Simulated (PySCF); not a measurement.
C3H11BN2O, singlet, geometry from GFN2-xTB, atoms displaced at random by about 0.08 Å a coordinate; DF-TPSS/STO-3G, gradient run with PySCF.

Input for PySCF:
```python
from pyscf import gto, scf, dft

mol = gto.Mole()
mol.atom = '''
    B    -0.07842382    0.37490363   -0.18456191
    N    -0.55635380   -0.47030305   -1.19544185
    C    -1.44139573   -0.02276379   -2.31735811
    H    -0.18744784   -1.49062781   -1.39141815
    H    -2.11637470   -0.90375064   -2.61685896
    H    -0.88504179   -0.04812062   -3.16009632
    H    -2.18999291    0.63093572   -1.88124707
    N     0.69879979   -0.20624307    0.98286292
    C     1.09827416    0.64210488    1.85032428
    C     1.14463296   -1.70664706    1.01387101
    H     0.87501818    0.26116235    3.01113316
    H     2.21337983    0.73108255    2.00772948
    H     0.88381341    1.73485084    1.81024714
    H     2.16814990   -1.74586861    0.88145670
    H     0.99335730   -2.07362313    1.90680193
    H     0.43465673   -2.30832400    0.30649141
    O    -0.71750855    1.50163851    0.21735765
    H    -1.07021982    2.01627813   -1.00374481
'''
mol.basis = 'sto-3g'
mol.verbose = 4
mol.build()

mf = dft.RKS(mol)
mf.xc = 'tpss'
mf = mf.density_fit(auxbasis='def2-universal-jkfit')
mf.kernel()
g = mf.nuc_grad_method()
g.auxbasis_response = False
grad = g.kernel()
```

Q: What does PySCF print? Leave out banner, timings and long lists.

A: 
```
PySCF version 2.14.0

[INPUT] verbose = 4
[INPUT] num. atoms = 18
[INPUT] num. electrons = 56
[INPUT] charge = 0
[INPUT] spin (= nelec alpha-beta = 2S) = 0
[INPUT] symmetry False subgroup None
[INPUT] Mole.unit = angstrom
[INPUT] Symbol           X                Y                Z      unit          X                Y                Z       unit  Magmom
[INPUT]  1 B     -0.078423820000   0.374903630000  -0.184561910000 AA   -0.148199541442   0.708465183805  -0.348771462927 Bohr   0.0
[INPUT]  2 N     -0.556353800000  -0.470303050000  -1.195441850000 AA   -1.051356310361  -0.888743960048  -2.259057694343 Bohr   0.0
[INPUT]  3 C     -1.441395730000  -0.022763790000  -2.317358110000 AA   -2.723843166818  -0.043017328657  -4.379172160440 Bohr   0.0
[INPUT]  4 H     -0.187447840000  -1.490627810000  -1.391418150000 AA   -0.354225080241  -2.816878314560  -2.629399228249 Bohr   0.0
[INPUT]  5 H     -2.116374700000  -0.903750640000  -2.616858960000 AA   -3.999368559959  -1.707841194500  -4.945146741014 Bohr   0.0
[INPUT]  6 H     -0.885041790000  -0.048120620000  -3.160096320000 AA   -1.672486591895  -0.090934792744  -5.971716572046 Bohr   0.0
[INPUT]  7 H     -2.189992910000   0.630935720000  -1.881247070000 AA   -4.138486814639   1.192295713005  -3.555041734940 Bohr   0.0
[INPUT]  8 N      0.698799790000  -0.206243070000   0.982862920000 AA    1.320540219004  -0.389742917390   1.857341736790 Bohr   0.0
[INPUT]  9 C      1.098274160000   0.642104880000   1.850324280000 AA    2.075437372087   1.213402366447   3.496606130833 Bohr   0.0
[INPUT] 10 C      1.144632960000  -1.706647060000   1.013871010000 AA    2.163042807550  -3.225095534694   1.915938534536 Bohr   0.0
[INPUT] 11 H      0.875018180000   0.261162350000   3.011133160000 AA    1.653544714215   0.493525315548   5.690216996996 Bohr   0.0
[INPUT] 12 H      2.213379830000   0.731082550000   2.007729480000 AA    4.182681688336   1.381545793949   3.794058849415 Bohr   0.0
[INPUT] 13 H      0.883813410000   1.734850840000   1.810247140000 AA    1.670165290118   3.278392954572   3.420871312377 Bohr   0.0
[INPUT] 14 H      2.168149900000  -1.745868610000   0.881456700000 AA    4.097209508003  -3.299213522375   1.665711753663 Bohr   0.0
[INPUT] 15 H      0.993357300000  -2.073623130000   1.906801930000 AA    1.877173240837  -3.918579801263   3.603333421492 Bohr   0.0
[INPUT] 16 H      0.434656730000  -2.308324000000   0.306491410000 AA    0.821382177899  -4.362100166761   0.579184824432 Bohr   0.0
[INPUT] 17 O     -0.717508550000   1.501638510000   0.217357650000 AA   -1.355894651534   2.837685522000   0.410746429579 Bohr   0.0
[INPUT] 18 H     -1.070219820000   2.016278130000  -1.003744810000 AA   -2.022422352881   3.810213456650  -1.896802789854 Bohr   0.0

nuclear repulsion = 313.036879631472
number of shells = 32
number of NR pGTOs = 138
number of NR cGTOs = 46
basis = sto-3g
ecp = {}

******** <class 'pyscf.df.df_jk.DFRKS'> ********
method = DFRKS
initial guess = minao
damping factor = 0
level_shift factor = 0
DIIS = <class 'pyscf.scf.diis.CDIIS'>
diis_start_cycle = 1
diis_space = 8
diis_damp = 0
SCF conv_tol = 1e-09
SCF conv_tol_grad = None
SCF max_cycles = 50
direct_scf = False
XC library pyscf.dft.libxc version 7.1.2
    S. Lehtola, C. Steigemann, M. J. T. Oliveira, and M. A. L. Marques,  SoftwareX 7, 1–5 (2018)
XC functionals = tpss
    J. Tao, J. P. Perdew, V. N. Staroverov, and G. E. Scuseria,  Phys. Rev. Lett. 91, 146401 (2003)
    J. P. Perdew, J. Tao, V. N. Staroverov, and G. E. Scuseria,  J. Chem. Phys. 120, 6898 (2004)
    J. Tao, J. P. Perdew, V. N. Staroverov, and G. E. Scuseria,  Phys. Rev. Lett. 91, 146401 (2003)
    J. P. Perdew, J. Tao, V. N. Staroverov, and G. E. Scuseria,  J. Chem. Phys. 120, 6898 (2004)
radial grids:
    Treutler-Ahlrichs [JCP 102, 346 (1995); DOI:10.1063/1.469408] (M4) radial grids

becke partition: Becke, JCP 88, 2547 (1988); DOI:10.1063/1.454033
pruning grids: <function nwchem_prune>
grids dens level: 3
symmetrized grids: False
atomic radii adjust function: <function treutler_atomic_radii_adjust>
small_rho_cutoff = 0
Set gradient conv threshold to 3.16228e-05
Initial guess from minao.
tot grids = 206176
init E= -326.925535685315
  HOMO = -0.22763517803074  LUMO = -0.0404993347611262  gap/eV = 5.09223
cycle= 1 E= -326.124734861381  delta_E= 0.801  |g|= 0.705  |ddm|= 5.27
  HOMO = 0.106642674010287  LUMO = 0.209633861822884  gap/eV = 2.80253
cycle= 2 E= -325.424038320222  delta_E= 0.701  |g|=  1.6  |ddm|= 2.92
  HOMO = -0.0115677430822034  LUMO = 0.062922096106701  gap/eV = 2.02697
cycle= 3 E= -326.284794184941  delta_E= -0.861  |g|= 0.311  |ddm|= 2.18
  HOMO = -0.0570390746216017  LUMO = 0.081379430041704  gap/eV = 3.76656
cycle= 4 E= -326.312696781507  delta_E= -0.0279  |g|= 0.0843  |ddm|= 0.528
  HOMO = -0.0559854884275324  LUMO = 0.0734833887241302  gap/eV = 3.52303
cycle= 5 E= -326.314866831043  delta_E= -0.00217  |g|= 0.0174  |ddm|= 0.125
  HOMO = -0.054965701111711  LUMO = 0.0727184354216555  gap/eV = 3.47446
cycle= 6 E= -326.314993736479  delta_E= -0.000127  |g|= 0.00332  |ddm|= 0.033
  HOMO = -0.0548445224798629  LUMO = 0.0727795598554478  gap/eV = 3.47283
cycle= 7 E= -326.314997644589  delta_E= -3.91e-06  |g|= 0.00131  |ddm|= 0.00567
  HOMO = -0.0549791443523121  LUMO = 0.0727320915820557  gap/eV = 3.47520
cycle= 8 E= -326.314998113422  delta_E= -4.69e-07  |g|= 0.000447  |ddm|= 0.00197
  HOMO = -0.0549470650839984  LUMO = 0.0726696396521634  gap/eV = 3.47263
cycle= 9 E= -326.314998170875  delta_E= -5.75e-08  |g|= 0.000156  |ddm|= 0.000651
  HOMO = -0.0549593975559897  LUMO = 0.0726610732816428  gap/eV = 3.47273
cycle= 10 E= -326.314998179444  delta_E= -8.57e-09  |g|= 1.53e-05  |ddm|= 0.000218
  HOMO = -0.0549591513464629  LUMO = 0.0726666985502238  gap/eV = 3.47288
cycle= 11 E= -326.314998179555  delta_E= -1.11e-10  |g|= 4.56e-06  |ddm|= 3.8e-05
  HOMO = -0.0549590482898498  LUMO = 0.0726661042559315  gap/eV = 3.47286
Extra cycle  E= -326.314998179538  delta_E= 1.67e-11  |g|= 8.49e-06  |ddm|= 1.73e-05
converged SCF energy = -326.314998179538

******** <class 'pyscf.df.grad.rks.Gradients'> for <class 'pyscf.df.df_jk.DFRKS'> ********
unit = Eh/Bohr
grid_response = False
--------------- DFRKS gradients ---------------
         x                y                z
0 B    -0.0181457877     0.0723950719    -0.0514060488
1 N    -0.0080953841     0.0546973525     0.0341847798
2 C     0.0638137690     0.0959656474    -0.0750158590
3 H     0.0064990981    -0.0437655449    -0.0095156520
4 H    -0.0072598596    -0.0074757067    -0.0183084123
5 H    -0.0491985344    -0.0496696403     0.0871346152
6 H    -0.0030546199    -0.0386874025     0.0175719276
7 N     0.0911016123     0.1378244179     0.2085505426
8 C    -0.1165978439    -0.1058059331    -0.2590431631
9 C     0.0808191690    -0.0782273452     0.1153094677
10 H     0.0051936721    -0.0263461165     0.0473784736
11 H    -0.0095996830     0.0065512337     0.0122659320
12 H     0.0256399745     0.0115077576     0.0133552204
13 H    -0.0688599548     0.0107346664     0.0301194736
14 H     0.0291804504     0.0478372643    -0.1360517423
15 H    -0.0389529663    -0.0221725360    -0.0169563924
16 O     0.0449871698    -0.1069593415     0.1053850806
17 H    -0.0255104391     0.0387661809    -0.1076536117
----------------------------------------------
```
